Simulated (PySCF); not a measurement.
PySCF input (M06-2X/def2-TZVPD):

```python
from pyscf import gto, scf, dft

mol = gto.M(
    atom='''
    Na   -0.00000000   -0.00000000   -0.15683307
    H     0.00000000    0.00000000    1.72516373
    ''',
    basis='def2-tzvpd',
    charge=1,
    spin=1,
    symmetry='C2v',
    verbose=4,
)

mf = dft.UKS(mol, xc='m062x').density_fit(auxbasis='def2-universal-jkfit')
mf.grids.level = 4
mf.conv_tol = 1e-9
mf.max_cycle = 100
mf.max_memory = 1500
mf.kernel()
if not mf.converged:
    mf = mf.newton()
    mf.kernel(mf.make_rdm1())
mf.analyze()
```

Output:

```
PySCF version 2.14.0

[INPUT] verbose = 4
[INPUT] num. atoms = 2
[INPUT] num. electrons = 11
[INPUT] charge = 1
[INPUT] spin (= nelec alpha-beta = 2S) = 1
[INPUT] symmetry C2v subgroup None
[INPUT] Mole.unit = angstrom
[INPUT] Symbol           X                Y                Z      unit          X                Y                Z       unit  Magmom
[INPUT]  1 Na     0.000000000000   0.000000000000  -0.156833070000 AA    0.000000000000   0.000000000000  -0.296371549575 Bohr   0.0
[INPUT]  2 H      0.000000000000   0.000000000000   1.725163730000 AA    0.000000000000   0.000000000000   3.260086969733 Bohr   0.0

nuclear repulsion = 3.09296451520003
point group symmetry = Coov, use subgroup C2v
symmetry origin: [ 0.00000000e+00  0.00000000e+00 -6.29908707e-09]
symmetry axis x: [1. 0. 0.]
symmetry axis y: [0. 1. 0.]
symmetry axis z: [0. 0. 1.]
num. orbitals of irrep A1 = 21
num. orbitals of irrep A2 = 3
num. orbitals of irrep B1 = 10
num. orbitals of irrep B2 = 10
number of shells = 18
number of NR pGTOs = 67
number of NR cGTOs = 44
basis = def2-tzvpd
ecp = {}

******** <class 'pyscf.df.df_jk.DFSymAdaptedUKS'> ********
method = DFSymAdaptedUKS
initial guess = minao
damping factor = 0
level_shift factor = 0
DIIS = <class 'pyscf.scf.diis.CDIIS'>
diis_start_cycle = 1
diis_space = 8
diis_damp = 0
SCF conv_tol = 1e-09
SCF conv_tol_grad = None
SCF max_cycles = 100
direct_scf = False
number electrons alpha = 6  beta = 5
XC library pyscf.dft.libxc version 7.1.2
    S. Lehtola, C. Steigemann, M. J. T. Oliveira, and M. A. L. Marques,  SoftwareX 7, 1–5 (2018)
XC functionals = m062x
    Y. Zhao and D. G. Truhlar,  Theor. Chem. Acc. 120, 215 (2008)
    Y. Zhao and D. G. Truhlar,  Theor. Chem. Acc. 120, 215 (2008)
radial grids:
    Treutler-Ahlrichs [JCP 102, 346 (1995); DOI:10.1063/1.469408] (M4) radial grids

becke partition: Becke, JCP 88, 2547 (1988); DOI:10.1063/1.454033
pruning grids: <function nwchem_prune>
grids dens level: 4
symmetrized grids: C2v
atomic radii adjust function: <function treutler_atomic_radii_adjust>
small_rho_cutoff = 0
Freeze 0 electrons in irreps []
    11 free electrons in irreps A1 A2 B1 B2
Set gradient conv threshold to 3.16228e-05
tot grids = 43096
******** <class 'pyscf.df.df.DF'> ********
auxbasis = def2-universal-jkfit
init E= -162.655313470628
alpha HOMO (A1) = -0.269336605628859  LUMO (A1) = -0.0641793571166405
beta  HOMO (B2) = -1.28292806527352  LUMO (A1) = -0.269336605628861

WARN: HOMO -0.269336605628859 >= LUMO -0.269336605628861

WARN: alpha-A1 HOMO -0.269336605628859 > system LUMO -0.269336605628861

WARN: beta-A1 LUMO -0.269336605628861 < system HOMO -0.269336605628859

cycle= 1 E= -162.522832745336  delta_E= 0.132  |g|= 0.123  |ddm|= 0.588
alpha HOMO (A1) = -0.668182685922636  LUMO (A1) = -0.193881728201544
beta  HOMO (B1) = -1.60144690255431  LUMO (A1) = -0.316936618528571
  HOMO = -0.668182685923  LUMO = -0.316936618529  gap/eV = 9.55789
cycle= 2 E= -162.543670619313  delta_E= -0.0208  |g|= 0.0418  |ddm|= 0.189
alpha HOMO (A1) = -0.651681913413598  LUMO (A1) = -0.214572280252241
beta  HOMO (B1) = -1.5703983409434  LUMO (A1) = -0.214671133828894
  HOMO = -0.651681913414  LUMO = -0.214671133829  gap/eV = 11.89167
cycle= 3 E= -162.544585979422  delta_E= -0.000915  |g|= 0.0129  |ddm|= 0.0439
alpha HOMO (A1) = -0.646355323953667  LUMO (A1) = -0.220007021333811
beta  HOMO (B1) = -1.57587273117478  LUMO (A1) = -0.212632242956056
  HOMO = -0.646355323954  LUMO = -0.220007021334  gap/eV = 11.60153
cycle= 4 E= -162.544696434179  delta_E= -0.00011  |g|= 0.00215  |ddm|= 0.0173
alpha HOMO (A1) = -0.645965067773639  LUMO (A1) = -0.218013697788778
beta  HOMO (B1) = -1.57486959617773  LUMO (A1) = -0.212266852404033
  HOMO = -0.645965067774  LUMO = -0.218013697789  gap/eV = 11.64515
cycle= 5 E= -162.544699568635  delta_E= -3.13e-06  |g|= 0.000343  |ddm|= 0.00336
alpha HOMO (A1) = -0.645911239845415  LUMO (A1) = -0.217758831225027
beta  HOMO (B2) = -1.5749620299798  LUMO (A1) = -0.211617165025604
  HOMO = -0.645911239845  LUMO = -0.217758831225  gap/eV = 11.65062
cycle= 6 E= -162.544699669047  delta_E= -1e-07  |g|= 7.65e-05  |ddm|= 0.000785
alpha HOMO (A1) = -0.645917064144043  LUMO (A1) = -0.217801869538119
beta  HOMO (B1) = -1.57496790721783  LUMO (A1) = -0.211461459655159
  HOMO = -0.645917064144  LUMO = -0.217801869538  gap/eV = 11.64961
cycle= 7 E= -162.544699672869  delta_E= -3.82e-09  |g|= 1.51e-05  |ddm|= 7.98e-05
alpha HOMO (A1) = -0.645918627780118  LUMO (A1) = -0.217815938925094
beta  HOMO (B1) = -1.57496575302852  LUMO (A1) = -0.211424203111005
  HOMO = -0.64591862778  LUMO = -0.217815938925  gap/eV = 11.64927
cycle= 8 E= -162.544699673027  delta_E= -1.59e-10  |g|= 1.52e-06  |ddm|= 4.7e-05
alpha HOMO (A1) = -0.645918891056386  LUMO (A1) = -0.217811794931164
beta  HOMO (B1) = -1.57496567105336  LUMO (A1) = -0.211425290860471
  HOMO = -0.645918891056  LUMO = -0.217811794931  gap/eV = 11.64939
Extra cycle  E= -162.544699673029  delta_E= -1.59e-12  |g|= 4.2e-07  |ddm|= 5.13e-06
converged SCF energy = -162.544699673029  <S^2> = 0.75004123  2S+1 = 2.0000412
**** SCF Summaries ****
Total Energy =                        -162.544699673029072
Nuclear Repulsion Energy =               3.092964515200026
One-electron Energy =                 -231.200698683285424
Two-electron Energy =                   65.563034495056314
Two-electron Coulomb Energy =           80.142001901441887
DFT Exchange-Correlation Energy =      -14.578967406385576
HOMO-LUMO gap [eV] =                    11.649387450564669
Wave-function symmetry = A1
alpha occupancy for each irrep:     A1   A2   B1   B2
                                     4    0    1    1
beta  occupancy for each irrep:     A1   A2   B1   B2
                                     3    0    1    1
**** MO energy ****
alpha MO #1 (A1 #1), energy= -39.4460909488666 occ= 1
alpha MO #2 (A1 #2), energy= -2.69827485447363 occ= 1
alpha MO #3 (A1 #3), energy= -1.57875384480829 occ= 1
alpha MO #4 (B1 #1), energy= -1.57580203111127 occ= 1
alpha MO #5 (B2 #1), energy= -1.57580203111127 occ= 1
alpha MO #6 (A1 #4), energy= -0.645918891056386 occ= 1
alpha MO #7 (A1 #5), energy= -0.217811794931164 occ= 0
alpha MO #8 (B1 #2), energy= -0.152997517301536 occ= 0
alpha MO #9 (B2 #2), energy= -0.152997517301535 occ= 0
alpha MO #10 (A1 #6), energy= -0.115770246508706 occ= 0
alpha MO #11 (A1 #7), energy= -0.0769454777970839 occ= 0
alpha MO #12 (B1 #3), energy= -0.0598737011581927 occ= 0
alpha MO #13 (B2 #3), energy= -0.059873701158192 occ= 0
alpha MO #14 (A1 #8), energy= -0.0566365572222454 occ= 0
alpha MO #15 (B1 #4), energy= -0.0205029904384533 occ= 0
alpha MO #16 (B2 #4), energy= -0.0205029904384522 occ= 0
alpha MO #17 (A1 #9), energy= 0.00717650419320837 occ= 0
alpha MO #18 (A2 #1), energy= 0.0217428616305323 occ= 0
alpha MO #19 (A1 #10), energy= 0.0217429542940284 occ= 0
alpha MO #20 (B1 #5), energy= 0.0359656197987108 occ= 0
alpha MO #21 (B2 #5), energy= 0.0359656197987095 occ= 0
alpha MO #22 (A1 #11), energy= 0.07819460366711 occ= 0
alpha MO #23 (B1 #6), energy= 0.137160536574855 occ= 0
alpha MO #24 (B2 #6), energy= 0.137160536574857 occ= 0
alpha MO #25 (A1 #12), energy= 0.143323435108861 occ= 0
alpha MO #26 (A1 #13), energy= 0.287727751267322 occ= 0
alpha MO #27 (A1 #14), energy= 0.811013201170063 occ= 0
alpha MO #28 (A2 #2), energy= 0.833651083196787 occ= 0
alpha MO #29 (A1 #15), energy= 0.833651177429671 occ= 0
alpha MO #30 (B1 #7), energy= 0.835284394414315 occ= 0
alpha MO #31 (B2 #7), energy= 0.835284394414316 occ= 0
alpha MO #32 (A1 #16), energy= 1.00179136997324 occ= 0
alpha MO #33 (B1 #8), energy= 1.03457957349517 occ= 0
alpha MO #34 (B2 #8), energy= 1.03457957349517 occ= 0
alpha MO #35 (B1 #9), energy= 1.34143388657999 occ= 0
alpha MO #36 (B2 #9), energy= 1.34143388657999 occ= 0
alpha MO #37 (A1 #17), energy= 1.55197607694377 occ= 0
alpha MO #38 (A1 #18), energy= 2.18578994087285 occ= 0
alpha MO #39 (A1 #19), energy= 3.37102201041539 occ= 0
alpha MO #40 (A2 #3), energy= 5.51778807754743 occ= 0
alpha MO #41 (A1 #20), energy= 5.51778808037372 occ= 0
alpha MO #42 (B1 #10), energy= 5.52545283485743 occ= 0
alpha MO #43 (B2 #10), energy= 5.52545283485743 occ= 0
alpha MO #44 (A1 #21), energy= 5.58558615264147 occ= 0
beta  MO #1 (A1 #1), energy= -39.4447868366103 occ= 1
beta  MO #2 (A1 #2), energy= -2.69649788495499 occ= 1
beta  MO #3 (A1 #3), energy= -1.57515279467865 occ= 1
beta  MO #4 (B1 #1), energy= -1.57496567105336 occ= 1
beta  MO #5 (B2 #1), energy= -1.57496567105336 occ= 1
beta  MO #6 (A1 #4), energy= -0.211425290860471 occ= 0
beta  MO #7 (B1 #2), energy= -0.106667996041117 occ= 0
beta  MO #8 (B2 #2), energy= -0.106667996041114 occ= 0
beta  MO #9 (A1 #5), energy= -0.103030181231861 occ= 0
beta  MO #10 (B1 #3), energy= -0.0504323473683952 occ= 0
beta  MO #11 (B2 #3), energy= -0.0504323473683987 occ= 0
beta  MO #12 (A1 #6), energy= -0.0500356025888905 occ= 0
beta  MO #13 (A1 #7), energy= -0.0494844186719756 occ= 0
beta  MO #14 (A1 #8), energy= 0.0250378873146522 occ= 0
beta  MO #15 (B1 #4), energy= 0.0607329732437771 occ= 0
beta  MO #16 (B2 #4), energy= 0.0607329732437887 occ= 0
beta  MO #17 (A1 #9), energy= 0.0711247721511423 occ= 0
beta  MO #18 (A2 #1), energy= 0.0711257002209761 occ= 0
beta  MO #19 (A1 #10), energy= 0.0931469966185698 occ= 0
beta  MO #20 (B1 #5), energy= 0.10587728739301 occ= 0
beta  MO #21 (B2 #5), energy= 0.10587728739301 occ= 0
beta  MO #22 (A1 #11), energy= 0.207297488104025 occ= 0
beta  MO #23 (B1 #6), energy= 0.386317401791539 occ= 0
beta  MO #24 (B2 #6), energy= 0.38631740179154 occ= 0
beta  MO #25 (A1 #12), energy= 0.392399141579014 occ= 0
beta  MO #26 (A1 #13), energy= 0.537381548297513 occ= 0
beta  MO #27 (A1 #14), energy= 0.838815848676362 occ= 0
beta  MO #28 (A2 #2), energy= 0.838816184039544 occ= 0
beta  MO #29 (B1 #7), energy= 0.844904224197541 occ= 0
beta  MO #30 (B2 #7), energy= 0.84490422419754 occ= 0
beta  MO #31 (A1 #15), energy= 0.91528711665687 occ= 0
beta  MO #32 (B1 #8), energy= 1.0487997729235 occ= 0
beta  MO #33 (B2 #8), energy= 1.0487997729235 occ= 0
beta  MO #34 (A1 #16), energy= 1.06947852035236 occ= 0
beta  MO #35 (B1 #9), energy= 1.89765900003583 occ= 0
beta  MO #36 (B2 #9), energy= 1.89765900003583 occ= 0
beta  MO #37 (A1 #17), energy= 2.02861911682363 occ= 0
beta  MO #38 (A1 #18), energy= 2.68709471859506 occ= 0
beta  MO #39 (A1 #19), energy= 3.38224483355181 occ= 0
beta  MO #40 (A1 #20), energy= 5.51781057125224 occ= 0
beta  MO #41 (A2 #3), energy= 5.51781060959602 occ= 0
beta  MO #42 (B1 #10), energy= 5.52668934761106 occ= 0
beta  MO #43 (B2 #10), energy= 5.52668934761106 occ= 0
beta  MO #44 (A1 #21), energy= 5.591371283986 occ= 0
 ** Mulliken pop alpha/beta on meta-lowdin orthogonal AOs **
 ** Mulliken pop       alpha | beta **
pop of  0 Na 1s        0.99999 | 0.99999
pop of  0 Na 2s        0.99980 | 0.99973
pop of  0 Na 3s        0.06241 | 0.00018
pop of  0 Na 4s        0.00025 | 0.00006
pop of  0 Na 5s        0.00033 | 0.00000
pop of  0 Na 2px       0.99999 | 0.99997
pop of  0 Na 2py       0.99999 | 0.99997
pop of  0 Na 2pz       0.99997 | 0.99989
pop of  0 Na 3px       0.00000 | 0.00001
pop of  0 Na 3py       0.00000 | 0.00001
pop of  0 Na 3pz       0.00045 | 0.00000
pop of  0 Na 4px       0.00000 | 0.00000
pop of  0 Na 4py       0.00000 | 0.00000
pop of  0 Na 4pz       0.00059 | 0.00001
pop of  0 Na 5px       0.00001 | 0.00001
pop of  0 Na 5py       0.00001 | 0.00001
pop of  0 Na 5pz       0.00058 | 0.00001
pop of  0 Na 6px       0.00000 | 0.00000
pop of  0 Na 6py       0.00000 | 0.00000
pop of  0 Na 6pz       0.00021 | 0.00001
pop of  0 Na 3dxy      0.00000 | 0.00000
pop of  0 Na 3dyz      0.00000 | 0.00000
pop of  0 Na 3dz^2     0.00030 | 0.00000
pop of  0 Na 3dxz      0.00000 | 0.00000
pop of  0 Na 3dx2-y2    0.00000 | 0.00000
pop of  0 Na 4dxy      0.00000 | 0.00000
pop of  0 Na 4dyz      0.00000 | 0.00000
pop of  0 Na 4dz^2     0.00033 | 0.00000
pop of  0 Na 4dxz      0.00000 | 0.00000
pop of  0 Na 4dx2-y2    0.00000 | 0.00000
pop of  0 Na 5dxy      0.00000 | 0.00000
pop of  0 Na 5dyz      0.00000 | 0.00000
pop of  0 Na 5dz^2     0.00038 | 0.00001
pop of  0 Na 5dxz      0.00000 | 0.00000
pop of  0 Na 5dx2-y2    0.00000 | 0.00000
pop of  1 H 1s        0.92868 | 0.00005
pop of  1 H 2s        0.00046 | 0.00000
pop of  1 H 3s        0.00112 | 0.00000
pop of  1 H 2px       0.00000 | 0.00000
pop of  1 H 2py       0.00000 | 0.00000
pop of  1 H 2pz       0.00347 | 0.00003
pop of  1 H 3px       0.00000 | 0.00000
pop of  1 H 3py       0.00000 | 0.00000
pop of  1 H 3pz       0.00067 | 0.00001
In total             6.00000 | 5.00000
 ** Mulliken atomic charges   ( Nelec_alpha | Nelec_beta ) **
charge of  0Na =      0.93450  (     5.06559      4.99991 )
charge of  1H =      0.06550  (     0.93441      0.00009 )

WARN: System has nonzero charge 1; the dipole moment is origin-dependent.
Location of origin: [0. 0. 0.]

Dipole moment(X, Y, Z, Debye):  0.00000,  0.00000, -0.36828
```

This state (charge 1, doublet) is run at the relaxed geometry of the species with charge 0 and multiplicity 1.
